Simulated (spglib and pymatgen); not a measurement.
**Tb$_{3}$Ga$_{8}$Rh$_{3}$: one structure**

```yaml
crystal:
  lattice:
    - [-2.11832, 4.94730, 6.17342]
    - [2.11832, -4.94730, 6.17342]
    - [2.11832, 4.94730, -6.17342]
  atoms:
    - { symbol: Tb, position: [0.50000, 0.50000, 0.00000] }
    - { symbol: Tb, position: [0.17274, 0.17274, 0.00000] }
    - { symbol: Tb, position: [0.82726, 0.82726, 0.00000] }
    - { symbol: Ga, position: [0.09308, 0.37668, 0.71640] }
    - { symbol: Ga, position: [0.90692, 0.62332, 0.28360] }
    - { symbol: Ga, position: [0.66028, 0.37668, 0.28360] }
    - { symbol: Ga, position: [0.33972, 0.62332, 0.71640] }
    - { symbol: Ga, position: [0.79682, 0.16681, 0.63001] }
    - { symbol: Ga, position: [0.20318, 0.83319, 0.36999] }
    - { symbol: Ga, position: [0.53680, 0.16681, 0.36999] }
    - { symbol: Ga, position: [0.46320, 0.83319, 0.63001] }
    - { symbol: Rh, position: [0.00000, 0.50000, 0.50000] }
    - { symbol: Rh, position: [0.78227, 0.00000, 0.78227] }
    - { symbol: Rh, position: [0.21773, 0.00000, 0.21773] }
```

Determine the space group and list the independent atoms.

Orthorhombic, point group mmm, Pearson symbol oI28; the primitive cell holds 14 atoms. Sites, in one of the equivalent choices of origin:

Space group Immm (No. 71); a = 4.237 Å, b = 9.895 Å, c = 12.347 Å, α = β = γ = 90.00°

| atom | site | symmetry | x | y | z |
|---|---|---|---|---|---|
| Tb | 2c | mmm | 0.0000 | 0.0000 | 0.5000 |
| Tb | 4i | mm2 | 0.0000 | 0.0000 | 0.1727 |
| Ga | 8l | m.. | 0.0000 | 0.2836 | 0.3767 |
| Ga | 8l | m.. | 0.0000 | 0.3700 | 0.1668 |
| Rh | 2b | mmm | 0.5000 | 0.0000 | 0.0000 |
| Rh | 4g | m2m | 0.0000 | 0.2177 | 0.0000 |

Coordinates from mp-1104593 of the Materials Project (computed, not measured). Analysis: spglib and pymatgen, 0.01 Å.
